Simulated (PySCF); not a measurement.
GeH3O4, SMILES [O][Ge]([OH])([OH])[OH] (connectivity only; charge and spin as stated), charge -1, multiplicity 1. Atoms are numbered in the order given.

```xyz
8

O     -1.4040     1.1106     0.2293
Ge    -0.1058     0.0510     0.0337
O     -0.4049    -1.2651    -1.2003
O      1.4693     0.8527    -0.4948
O      0.5760    -0.9137     1.4237
H     -1.2541    -1.0553    -1.6071
H      1.2580     1.7768    -0.6726
H      1.4901    -0.6294     1.5387
```
Charge -1, spin multiplicity 1.

Coordinates come from a B3LYP-D3(BJ)/def2-SVPD optimisation. The spin state was assumed, not searched. The isomer is the one that the SMILES or the coordinates give; other isomers of the formula were not compared. Other conformers were not sampled.

Two levels are set side by side: PBE/pcSseg-1 (PySCF) and HF/pcSseg-1 (PySCF). GIAO shifts against GeH4 (⁷³Ge), H2O (¹⁷O), TMS (¹H) at the same level; non-relativistic, no solvent, atoms listed together averaged. Differences are taken from unrounded values.

| quantity | HF |
|---|---|
| δ(¹⁷O) of O1 (ppm) | 78.5 |
| δ(⁷³Ge) of Ge2 (ppm) | 242.6 |

Task: What does PBE give, and how far is it from HF? (Estimate from the structure and the level; the computed values follow.)

Result: 
```tsv
quantity	PBE	PBE minus HF
δ(¹⁷O) of O1 (ppm)	163.9	85.4
δ(⁷³Ge) of Ge2 (ppm)	328.0	85.4
```

Rough cost on one machine, each run with all the roots and properties that it gave: HF against PBE within a factor of 2.
